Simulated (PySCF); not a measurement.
Gas-phase reaction: WO2F2 + 4 FO → WF6 + 2 O3

Energies from PySCF, thermal terms from the rigid-rotor harmonic-oscillator model, ideal gas at 1 bar. † marks an energy on the PBE0/def2-TZVP geometry and frequencies. MP2 freezes the core. Open shells (unrestricted): FO (multiplicity 2); the rest are closed-shell singlets. Spin-orbit splitting is ignored; it lowers the true energy and changes the entropy of FO. W: scalar-relativistic def2 core potential, no spin-orbit coupling. WO2F2: computed as isolated molecules; such fragments, hydroxides, amides, oligomers or adducts are transient or little studied in the gas. MP2 isn't extrapolated to the basis-set limit. Strong static correlation: O3.

r2SCAN/def2-TZVP† gives ΔH°(298 K) = -893 kJ.

### Question
What do LDA/def2-TZVP†, ωB97M-V/def2-TZVP†, MP2/def2-TZVPP† give?

### Answer
LDA/def2-TZVP†: -1139 kJ; ωB97M-V/def2-TZVP†: -831 kJ; MP2/def2-TZVPP†: -1007 kJ. For scale, ΔH°(298 K) is -893 kJ at this level, -831 kJ at ωB97M-V/def2-TZVP†, and runs from -1813 to -303 kJ over the 17 levels computed.
